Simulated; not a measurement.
This concerns the energy change from cell B to cell A (net 3 H added and 3 O added, other atoms rearranged, in a slab cell with four atoms a plane). Reaction: cell B + 3 OH (gas) → cell A. A negative value means that the right-hand side lies lower.

Cell A: a slab of GaN (wurtzite, P6₃mc) cut along (0001), 43 atoms, hexagonal cell of 6.44 Å (35.9 Å²), symmetry P1 within 0.02 Å, 11.7 Å thick under 16 Å of vacuum, in-plane vectors held at the crystal's; planes from bottom to top: H3 | N4 | Ga4 | N4 | Ga4 | N4 | Ga4 | N4 | Ga4 | H4O4, its two faces unlike (dipole correction applied); added, foreign or displaced atoms, above the top plane and below the bottom plane: three times H bound to 1 N at 1.03 Å; OH bound through O to 1 Ga at 1.84 Å; three times OH bound through O to 1 Ga at 1.85 Å; partly filled levels (a metallic host or states in the gap) with PBE; spin state with PBE: net moment 0.8 μB a cell, k-point mesh 4×4×1.
```xyz
43
Lattice="6.4367 0.0000 0.0000 3.2184 5.5744 0.0000 0.0000 0.0000 27.7595" Properties=species:S:1:pos:R:3 pbc="T T T"
N     -0.0591     0.0106     9.0613
Ga     1.5514     0.9416     9.6966
N      1.5516     2.8017     9.0610
Ga     3.2285     3.6889     9.6521
N      3.1626     0.0114     9.0614
Ga     4.7705     1.0186     9.6523
N      4.7703     2.7988     9.0031
Ga     6.3117     3.6898     9.6519
N      1.5507     0.9423    11.6328
Ga    -0.0658     0.0054    12.2970
N      3.1551     3.7305    11.6290
Ga     1.5505     2.8110    12.2970
N      4.7706     0.9330    11.6290
Ga     3.1688     0.0086    12.2968
N      6.3844     3.7331    11.6287
Ga     4.7706     2.7978    12.2796
N     -0.0549     0.0071    14.2573
Ga     1.5482     0.9460    14.9244
N      1.5477     2.8029    14.2579
Ga     3.1655     3.7210    14.9218
N      3.1568     0.0167    14.2572
Ga     4.7728     0.9378    14.9220
N      4.7721     2.7943    14.2497
Ga     6.3730     3.7329    14.9231
N      1.5463     0.9604    16.8796
Ga    -0.0411     0.0089    17.5600
N      3.1748     3.7137    16.8787
Ga     1.5566     2.8152    17.5611
N      4.7843     0.9275    16.8776
Ga     3.1669     0.0293    17.5597
N      6.3734     3.7477    16.8793
Ga     4.7865     2.7956    17.5617
H     -0.0412     0.0208     8.0356
H      1.5515     2.7811     8.0352
H      3.1448     0.0221     8.0358
O     -0.0866    -0.1653    19.3959
H      7.2359     0.0146    19.7776
O      1.3808     2.8634    19.3971
H      8.4087     3.5484    19.7771
O      3.0004     0.0874    19.3967
H      3.5957     0.7739    19.7688
O      4.7429     2.6181    19.3980
H      5.6340     2.7824    19.7749
```

Cell B: a slab of GaN (wurtzite, P6₃mc) cut along (0001), 37 atoms, hexagonal cell of 6.44 Å (35.9 Å²), symmetry P1 within 0.02 Å, 11.8 Å thick under 16 Å of vacuum, in-plane vectors held at the crystal's; planes from bottom to top: H3 | N4 | Ga4 | N4 | Ga4 | N4 | Ga4 | Ga3N4 | Ga | HO, its two faces unlike (dipole correction applied); added, foreign or displaced atoms, above the top plane and below the bottom plane: Ga bound to 3 N at 2.16–2.20 Å; three times H bound to 1 N at 1.03 Å; OH bound through O to 1 Ga at 1.83 Å; spin state with PBE: run without spin, k-point mesh 4×4×1.
```
CELL_PARAMETERS angstrom
      6.43675     0.00000     0.00000
      3.21837     5.57439     0.00000
      0.00000     0.00000    27.75946
ATOMIC_POSITIONS crystal
  N  0.00113 0.00223 0.32630
  Ga 0.16796 0.16927 0.34911
  N  0.00101 0.50278 0.32619
  Ga 0.18208 0.66178 0.34737
  N  0.50164 0.00210 0.32626
  Ga 0.66077 0.18312 0.34743
  N  0.50147 0.50240 0.32413
  Ga 0.66103 0.66197 0.34752
  N  0.16785 0.16939 0.41899
  Ga 0.00036 0.00097 0.44246
  N  0.16634 0.66940 0.41870
  Ga 0.00044 0.50454 0.44295
  N  0.66841 0.16733 0.41878
  Ga 0.50305 0.00138 0.44282
  N  0.66894 0.66975 0.41891
  Ga 0.50102 0.50233 0.44180
  N  0.00161 0.00179 0.51314
  Ga 0.16566 0.16756 0.53590
  N  0.00166 0.50257 0.51429
  Ga 0.17242 0.67002 0.53828
  N  0.50045 0.00248 0.51402
  Ga 0.66892 0.17234 0.53761
  N  0.50105 0.50222 0.51270
  Ga 0.66514 0.66632 0.53712
  N  0.16500 0.16780 0.60966
  Ga 0.99422 0.99779 0.63394
  N  0.17251 0.66959 0.60898
  Ga 0.00122 0.50805 0.62131
  N  0.66812 0.17145 0.60780
  Ga 0.50517 0.00277 0.62085
  N  0.66464 0.66619 0.60977
  Ga 0.49905 0.49476 0.65099
  H  0.00301 0.00438 0.28934
  H  0.00251 0.49887 0.28924
  H  0.49781 0.00369 0.28931
  O  0.99527 0.97166 0.69950
  H  0.86765 0.11785 0.71398
```

Reference: an isolated OH molecule (doublet) in a box of 11 × 11 × 13 Å.

All numbers come from an electronic-structure code, plane waves with PAW, the program's default PAW set, cutoff 420 eV, 500 eV for r2SCAN. The structures are at rest with PBE, within the held lattices; other levels are single points on them. HSE06 runs on coarser k-point meshes, mended by the PBE difference between the two meshes. Some cells are metallic or hold partly filled levels, where a hybrid on a coarse mesh is less sure. Neutral cells; Fermi-Dirac smearing of at most 0.05 eV in the solids, energies taken to zero width. The lattices are those relaxed with PBE, so at other levels the solids can be strained, which adds to the spread. Larger cells are relaxed from a start prepared with the learned potential CHGNet, on a coarser mesh till forces fall under 0.03 eV/Å, which some starts already meet. A dispersion term (D3(BJ), or D4 for r2SCAN) was computed beside these levels and is taken off wherever the name lacks it. The PAW files were made for PBE and serve at the other functionals too. Space groups of crystals are read within 0.01 Å. No zero-point or thermal terms. No structure search was made; lower ones may exist. Spin states are those reached from the starting moments, not proven ground states. Values are for these cell sizes. The state moves with the level: A has a net moment of 1.0 μB with HSE06 and 0.8 μB with PBE.

Problem. Predict the value from r2SCAN.

Solution. -11.36 eV, for cell B + 3 OH (gas) → cell A.

Problem. What do the other levels give, and how wide is the spread?

Solution. 
| Level | value (eV) | less r2SCAN |
|---|---|---|
| PBE | -11.16 | 0.20 |
| HSE06 | -10.33 | 1.03 |

The levels shown span 1.03 eV, from r2SCAN (-11.36) to HSE06 (-10.33).
